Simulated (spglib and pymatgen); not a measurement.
```cif
data_In2S4Zn
_chemical_formula_sum 'Zn1 In2 S4'
_space_group_name_H-M_alt 'P3m1'
_space_group_IT_number 156
_space_group_name_Hall 'P 3 -2"'
_cell_length_a 3.92371
_cell_length_b 3.92371
_cell_length_c 12.66446
_cell_angle_alpha 90.000
_cell_angle_beta 90.000
_cell_angle_gamma 120.000
loop_
_atom_site_label
_atom_site_type_symbol
_atom_site_symmetry_multiplicity
_atom_site_Wyckoff_symbol
_atom_site_fract_x
_atom_site_fract_y
_atom_site_fract_z
_atom_site_occupancy
Zn1 Zn 1 a 0.00000 0.00000 0.70332 1
In1 In 1 c 0.66667 0.33333 0.39280 1
In2 In 1 b 0.33333 0.66667 0.07610 1
S1 S 1 b 0.33333 0.66667 0.74330 1
S2 S 1 b 0.33333 0.66667 0.27007 1
S3 S 1 a 0.00000 0.00000 0.49218 1
S4 S 1 a 0.00000 0.00000 0.99022 1
```

What layers does a cut along (001) meet, and what is the surface unit cell?

Surface mesh 3.924 Å × 3.924 Å, angle 120.0°, area 13.33 Å². The stacking repeats (up to a lateral shift) every 12.664 Å. Layers (atoms within 0.1 Å grouped), per mesh:

```json
[
 {"layer": "1", "height (Å)": "0.00", "atoms": "S", "gap to next (Å)": "1.09"},
 {"layer": "2", "height (Å)": "1.09", "atoms": "In", "gap to next (Å)": "2.46"},
 {"layer": "3", "height (Å)": "3.54", "atoms": "S", "gap to next (Å)": "1.55"},
 {"layer": "4", "height (Å)": "5.10", "atoms": "In", "gap to next (Å)": "1.26"},
 {"layer": "5", "height (Å)": "6.36", "atoms": "S", "gap to next (Å)": "2.67"},
 {"layer": "6", "height (Å)": "9.03", "atoms": "Zn", "gap to next (Å)": "0.51"},
 {"layer": "7", "height (Å)": "9.54", "atoms": "S", "gap to next (Å)": "3.13"}
]
```

The structure is the DFT-relaxed one (GGA, GGA+U or r2SCAN) of Materials Project entry mp-22253. Analysis: spglib and pymatgen, 0.01 Å.
